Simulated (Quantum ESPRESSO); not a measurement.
Field gradients of Rb$_{3}$ScCl$_{6}$ from the PAW reconstruction of the field gradient on a scalar-relativistic PBE ground state (a modified build of Quantum ESPRESSO, JTH datasets), 25 Ha, k-mesh 4×4×4 through Γ:

```
CELL_PARAMETERS angstrom
      0.00000     5.53928     5.53928
      5.53928     0.00000     5.53928
      5.53928     5.53928     0.00000
ATOMIC_POSITIONS crystal
  Rb 0.75000 0.75000 0.75000
  Rb 0.25000 0.25000 0.25000
  Rb 0.50000 0.50000 0.50000
  Sc 0.00000 0.00000 0.00000
  Cl 0.77587 0.22413 0.22413
  Cl 0.22413 0.77587 0.77587
  Cl 0.22413 0.77587 0.22413
  Cl 0.77587 0.22413 0.77587
  Cl 0.22413 0.22413 0.77587
  Cl 0.77587 0.77587 0.22413
```
The geometry is a computed Materials Project entry, not a measured one. It is Rb3ScCl6 in Fm-3m; whether this form has been observed was not checked. Stability against distortions was not tested. The run has no spin polarisation.

Vzz is the sum of three terms, each taken along its main axis: the smooth valence density, the ions (nucleus and frozen core) with the augmentation charges of all other spheres, and the all-electron minus smooth density in the atom's own sphere. The split hangs on the datasets.  Cores are frozen. Against all-electron runs on small test molecules, this scheme's |Vzz| missed by −3 to −9 % on Cl.

```json
[
 {"site": "Cl (atoms 5, 6, 7, 8, 9, 10)", "smooth valence density": "-0.202", "ions and other spheres": "0.227", "own sphere": "[?]", "Vzz (a.u.)": "[?]"}
]
```

### Question
Some entries are withheld; supply them.

### Answer

- Cl (atoms 5, 6, 7, 8, 9, 10), own sphere: 0.407
- Cl (atoms 5, 6, 7, 8, 9, 10), Vzz (a.u.): 0.431
